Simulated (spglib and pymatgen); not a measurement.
Consider the following.

```cif
data_Eu2Ga4Te8
_chemical_formula_sum 'Eu2 Ga4 Te8'
_space_group_name_H-M_alt 'P 1'
_space_group_IT_number 1
_cell_length_a 6.73351
_cell_length_b 6.73351
_cell_length_c 11.69297
_cell_angle_alpha 90.000
_cell_angle_beta 90.000
_cell_angle_gamma 119.678
loop_
_space_group_symop_operation_xyz
  'x, y, z'
loop_
_atom_site_label
_atom_site_type_symbol
_atom_site_fract_x
_atom_site_fract_y
_atom_site_fract_z
_atom_site_occupancy
Eu1 Eu 0.50000 0.50000 0.25000 1
Eu2 Eu 0.50000 0.50000 0.75000 1
Ga1 Ga 0.76052 0.24224 0.00000 1
Ga2 Ga 0.23948 0.75776 0.00000 1
Ga3 Ga 0.24224 0.76052 0.50000 1
Ga4 Ga 0.75776 0.23948 0.50000 1
Te1 Te 0.34121 0.18907 0.00000 1
Te2 Te 0.65879 0.81093 0.00000 1
Te3 Te 0.18907 0.34121 0.50000 1
Te4 Te 0.81093 0.65879 0.50000 1
Te5 Te 0.50000 0.00000 0.32544 1
Te6 Te 0.50000 0.00000 0.67456 1
Te7 Te 0.00000 0.50000 0.17456 1
Te8 Te 0.00000 0.50000 0.82544 1
```

Problem. Find the space group, the conventional cell and the occupied Wyckoff positions.

Solution. Orthorhombic, point group mmm, Pearson symbol oS28; the primitive cell holds 14 atoms. Sites, in one of the equivalent choices of origin:

Space group Cccm (No. 66); a = 6.766 Å, b = 11.644 Å, c = 11.693 Å, α = 90.00°, β = 90.00°, γ = 90.00°

```tsv
atom	site	symmetry	x	y	z
Eu	4b	222	0.0000	0.5000	0.2500
Ga	8l	..m	0.0014	0.2409	0.5000
Te	8l	..m	0.2651	0.0761	0.0000
Te	8k	..2	0.2500	0.2500	0.3254
```

Coordinates from mp-1103807 of the Materials Project (computed, not measured). Analysis: spglib and pymatgen, 0.01 Å.
